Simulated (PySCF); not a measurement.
Gas-phase reaction: 2 H3SiNH2 ⇌ N2H2 + 2 SiH4

Method: PySCF energies plus ideal-gas RRHO corrections (1 bar). † marks an energy on the PBE0/def2-TZVP geometry and frequencies; other levels use their own. MP2 and CCSD(T) freeze the core. 6-31G* has spherical d functions here. All species are closed-shell singlets. H3SiNH2: computed as isolated molecules; such fragments, hydroxides, amides, oligomers or adducts are transient or little studied in the gas. MP2 isn't extrapolated to the basis-set limit; its ΔH°(298 K) is 321.9 kJ in def2-SVP and 374.3 kJ in def2-TZVPP. CCSD(T) isn't extrapolated to the basis-set limit; its ΔH°(298 K) is 288.4 kJ in def2-SVP and 342.4 kJ in def2-TZVPP. The harmonic model lacks anharmonicity and excited electronic states, which grow with temperature; levels with a mode under 35 cm⁻¹ are left out. Internal rotation in H3SiNH2 is treated as a harmonic vibration of one conformer, which makes the entropy rough.

```csv
level,"ΔE electronic, kJ","ΔH°(298 K), kJ","ΔS°(298 K), J/K","ΔG°(1200 K), kJ"
BLYP/def2-TZVP†,327,305,99,198
CCSD(T)/def2-TZVPP†,365,342,99,235
HF/6-31G*,323,302,100,194
MP2/def2-TZVPP†,396,374,99,267
PBE/def2-SVP,326,303,103,191
PBE/def2-TZVP†,351,329,99,221
PBE0/def2-SVP†,350,328,99,221
PBE0/def2-TZVP,375,352,99,245
LDA/def2-TZVP†,408,386,99,279
```
ΔH° is lowest at HF/6-31G* and highest at LDA/def2-TZVP†. No reference value is set beside these.
